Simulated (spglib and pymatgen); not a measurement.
This cell was written in a non-standard basis with a shifted origin.

```xyz
16
Lattice="6.7554 10.4081 -9.4252 4.0635 -2.4455 -6.0219 -6.5372 -5.1163 2.5450" Properties=species:S:1:pos:R:3 pbc="T T T"
Bi    -0.4570     1.9696    -3.9312
Bi    -1.8030    -4.4572    -2.2295
Pd     1.2149    -2.1513    -4.6531
Pd     0.5885    -2.7817    -7.5295
Pd     0.8060     4.3242    -7.5588
Pd     3.6894     3.5963    -8.0272
Tm    -1.1300    -1.2438    -3.0804
Tm     1.5239     1.8094    -8.9062
Tm    -1.0701    -3.8664    -5.3551
Tm     2.9715     6.1112    -6.6798
Tm    -0.3151    -0.2617    -6.3095
Tm     2.2166     2.5065    -5.7253
Tm    -4.4766    -4.9941    -0.4354
Tm     2.8735    -1.0667    -6.8275
Tm     4.2795     2.7376   -10.8039
Tm    -1.9449    -2.2258     0.1488
```

Q: Find the space group, the conventional cell and the occupied Wyckoff positions.

A: Tetragonal, point group 4/mmm, Pearson symbol tI32; the primitive cell holds 16 atoms. Sites, in one of the equivalent choices of origin:

Space group I4/mcm (No. 140); a = 7.665 Å, b = 7.665 Å, c = 13.566 Å, α = 90.00°, β = 90.00°, γ = 90.00°

```tsv
atom	site	symmetry	x	y	z
Tm	4c	4/m..	0.0000	0.0000	0.0000
Tm	16l	..m	0.3464	0.1536	0.1402
Bi	4a	422	0.0000	0.0000	0.2500
Pd	8h	m.2m	0.1389	0.3611	0.0000
```

The structure is the DFT-relaxed one (GGA, GGA+U or r2SCAN) of Materials Project entry mp-1207987. (spglib and pymatgen; tolerance 0.01 Å.)
